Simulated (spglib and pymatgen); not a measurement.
Space group Cmcm (No. 63); a = 12.996 Å, b = 7.558 Å, c = 9.553 Å, α = 90.00°, β = 90.00°, γ = 90.00°

| atom | site | symmetry | x | y | z |
|---|---|---|---|---|---|
| Sm | 8g | ..m | 0.3358 | 0.3335 | 0.2500 |
| Ga | 4c | m2m | 0.0000 | 0.1296 | 0.2500 |
| Ga | 16h | 1 | 0.1656 | 0.1691 | 0.0767 |
| Ga | 8f | m.. | 0.0000 | 0.6646 | 0.0616 |
| Ga | 8g | ..m | 0.1030 | 0.4412 | 0.2500 |
| Rh | 8e | 2.. | 0.3289 | 0.0000 | 0.0000 |
| Rh | 4a | 2/m.. | 0.0000 | 0.0000 | 0.0000 |

Primitive lattice vectors (Å):
```
 6.4981  -3.7788   0.0000
 6.4981   3.7788   0.0000
 0.0000   0.0000   9.5530
```

### Question
Give the reciprocal lattice vectors (with 2π) and the volume of the Brillouin zone.

### Answer
rows in 1/Å:
```
 0.4835  -0.8314   0.0000
 0.4835   0.8314   0.0000
 0.0000   0.0000   0.6577
```

Zone volume 0.5287 Å⁻³.

### Question
How many irreducible k-points remain of a Γ-centred 5×5×4 mesh, with time reversal?

### Answer
27 of 100.

The structure is the DFT-relaxed one (GGA, GGA+U or r2SCAN) of Materials Project entry mp-1208948. Worked out with spglib and pymatgen to 0.01 Å.
